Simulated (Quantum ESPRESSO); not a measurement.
Cs3SbF6, space group Fm-3m (No. 225):

```xyz
10
Lattice="0.0000 5.0515 5.0515 5.0515 0.0000 5.0515 5.0515 5.0515 0.0000" Properties=species:S:1:pos:R:3 pbc="T T T"
Cs     7.5773     7.5773     7.5773
Cs     2.5258     2.5258     2.5258
Cs     5.0515     5.0515     5.0515
Sb     0.0000     0.0000     0.0000
F      2.2136     5.0515     5.0515
F      7.8895     5.0515     5.0515
F      5.0515     2.2136     5.0515
F      5.0515     7.8895     5.0515
F      5.0515     5.0515     2.2136
F      5.0515     5.0515     7.8895
```
The cell comes from the Materials Project (a computed structure). It is Cs3SbF6 in Fm-3m; whether this form has been observed was not checked. Stability against distortions was not tested.

| site | Wyckoff letter | site symmetry |
|---|---|---|
| Cs1 | c | -43m |
| Cs2 | b | m-3m |
| Sb | a | m-3m |
| F | e | 4mm |

Cores are frozen. Against all-electron runs on small test molecules, this scheme's |Vzz| missed by −6 to +4 % (−29 % in KF) on F.

**Question.** Where does symmetry force the field gradient to vanish or to be axial, and what does a PBE PAW density (pw.x of a modified build of Quantum ESPRESSO, JTH datasets) with the all-electron reconstruction of Petrilli and co-workers give?

**Answer.** 
```csv
site,by symmetry,Vzz (a.u.),η_Q
Cs1,vanishes (cubic site),0,–
Cs2,vanishes (cubic site),0,–
Sb,vanishes (cubic site),0,–
F,"axial, η = 0 (an axis of order 3 or more)",0.459,0.00
```
